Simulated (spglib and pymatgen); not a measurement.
This cell was written in a non-standard basis with a shifted origin.

```
CELL_PARAMETERS angstrom
      0.54849     5.17086     3.05206
     -4.11414    -9.61286    -5.02908
     -2.70870    -5.29223     1.00450
ATOMIC_POSITIONS crystal
  P  0.35575 0.86241 0.91641
  P  0.10373 0.36241 0.16843
  Ti 0.52368 0.36241 0.74848
  W  0.76840 0.86241 0.50376
```

Q: Determine the space group and list the independent atoms.

A: Orthorhombic, point group mm2, Pearson symbol oI8; the primitive cell holds 4 atoms. Sites, in one of the equivalent choices of origin:

Space group Imm2 (No. 44); a = 3.217 Å, b = 3.285 Å, c = 11.148 Å, α = β = γ = 90.00°

```tsv
atom	site	symmetry	x	y	z
Ti	2a	mm2	0.0000	0.0000	0.9972
P	2b	mm2	0.0000	0.5000	0.1651
P	2a	mm2	0.0000	0.0000	0.4172
W	2b	mm2	0.5000	0.0000	0.2525
```

Structure: Materials Project mp-1216676, relaxed with DFT. By spglib and pymatgen, symprec 0.01 Å.
